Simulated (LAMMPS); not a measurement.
System: ZnSe (zinc blende), a cell 119 Å long along the (111) normal (3456 atoms) with 63 % of it melted and the whole then held at 1620 K and zero normal pressure.

Method: classical MD, pair style sw, file CdTeZnSeHgS0.sw, run in LAMMPS.

Q: Predict the interface speed (growth positive), the direction.

A: interface speed (growth positive): 20 ± 2 m/s; direction: the crystal grows.

Caution: the real compound melts congruently only under the pressure of its own vapour and loses its more volatile element when open.
